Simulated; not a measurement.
System: H2Na, doublet: collinear Na-H-H surface. Scanned: Na-H distance and H-H distance.

Cartesian coordinates as functions of the variables (Å; names that start with a are angles):
```
Na  0  0  -r1
H  0  0  0
H  0  0  r2
```

Level of theory: UHF/aug-cc-pVTZ.

Energy in kJ/mol above the lowest grid point; x is the Na-H distance (Å), y the H-H distance (Å).

```
y \ x   1.61   1.76   1.88   2.06   2.16   2.37   2.58   2.82   3.13   3.44   3.93   4.79   5.48
-----  -----  -----  -----  -----  -----  -----  -----  -----  -----  -----  -----  -----  -----
2.15   300.0  274.9  267.8  271.0  277.3  294.7  309.5  321.5  331.1  336.5  340.7  342.8  343.2
1.74   305.4  279.1  270.7  271.2  275.3  286.5  296.7  305.6  313.1  317.4  320.9  322.7  323.0
1.50   304.5  275.9  265.0  260.3  261.1  265.9  271.5  277.1  282.1  285.2  287.7  289.1  289.3
1.35   293.8  262.9  249.4  240.0  238.1  237.9  239.8  242.4  245.1  246.9  248.4  249.3  249.4
1.21   265.1  232.7  216.9  203.2  198.9  194.0  191.8  190.8  190.3  189.9  189.5  189.1  189.0
1.11   229.5  196.9  180.1  164.3  158.7  151.0  146.4  143.2  140.6  138.9  137.5  136.5  136.4
1.02   190.1  157.8  140.8  124.3  118.1  109.2  103.6   99.5   96.0   93.9   92.1   90.9   90.7
0.95   159.1  127.2  110.4   93.8   87.5   78.3   72.3   67.8   64.0   61.6   59.5   58.3   58.0
0.88   131.2   99.9   83.3   66.9   60.6   51.3   45.1   40.3   36.3   33.7   31.5   30.2   29.9
0.81   109.7   79.0   62.7   46.7   40.5   31.2   25.0   20.1   15.9   13.2   10.9    9.4    9.2
0.73    99.0   68.9   53.2   37.5   31.5   22.4   16.2   11.3    7.0    4.2    1.8    0.3    0.0
0.69   102.0   72.3   56.8   41.4   35.5   26.5   20.4   15.4   11.1    8.3    5.9    4.3    4.0
0.63   122.1   92.9   77.8   62.9   57.1   48.3   42.3   37.3   33.0   30.2   27.7   26.2   25.9
```

Points that lie below all their neighbours on the grid: x = 5.48, y = 0.73 on the edge of the grid (0.0 kJ/mol); x = 1.88, y = 2.15 on the edge of the grid (267.8 kJ/mol). The lowest path on the grid from the first to the second passes x = 1.88, y = 1.74 at 270.7 kJ/mol.
